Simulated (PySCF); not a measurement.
Gas-phase reaction: 2 AlH(CH3)2 + 2 HNC + C4H8 (cyclic) ⇌ 2 Al(CH3)2NH2 + 2 C3H4 (propyne)

Computed with PySCF and rigid-rotor harmonic-oscillator thermochemistry at 1 bar. † marks an energy on the PBE0/def2-TZVP geometry and frequencies. MP2 freezes the core. All species are closed-shell singlets. Methyl groups turn as free rotors in AlH(CH3)2, Al(CH3)2NH2. AlH(CH3)2, Al(CH3)2NH2: computed as isolated molecules; such fragments, hydroxides, amides, oligomers or adducts are transient or little studied in the gas. MP2 isn't extrapolated to the basis-set limit; its ΔH°(298 K) is -265.2 kJ in def2-SVP and -327.5 kJ in def2-TZVPP. The harmonic model lacks anharmonicity and excited electronic states, which grow with temperature; levels with a mode under 35 cm⁻¹ are left out.

ΔH° and ΔS° at 298 K: BLYP/def2-TZVP† -308 kJ, -113 J/K; HF/def2-TZVP† -237 kJ, -113 J/K; MP2/def2-TZVPP† -328 kJ, -113 J/K.

Question: With the heat capacities included, give log10 K (1 bar) at 500, 800, 1600, 2000, 2500 K from BLYP/def2-TZVP†, HF/def2-TZVP†, MP2/def2-TZVPP†.

Answer: 
```json
[
 {"T (K)": "500", "BLYP/def2-TZVP†": "26.4", "HF/def2-TZVP†": "19.0", "MP2/def2-TZVPP†": "28.4"},
 {"T (K)": "800", "BLYP/def2-TZVP†": "14.5", "HF/def2-TZVP†": "9.9", "MP2/def2-TZVPP†": "15.8"},
 {"T (K)": "1600", "BLYP/def2-TZVP†": "4.6", "HF/def2-TZVP†": "2.3", "MP2/def2-TZVPP†": "5.3"},
 {"T (K)": "2000", "BLYP/def2-TZVP†": "2.7", "HF/def2-TZVP†": "0.8", "MP2/def2-TZVPP†": "3.2"},
 {"T (K)": "2500", "BLYP/def2-TZVP†": "1.1", "HF/def2-TZVP†": "-0.4", "MP2/def2-TZVPP†": "1.5"}
]
```
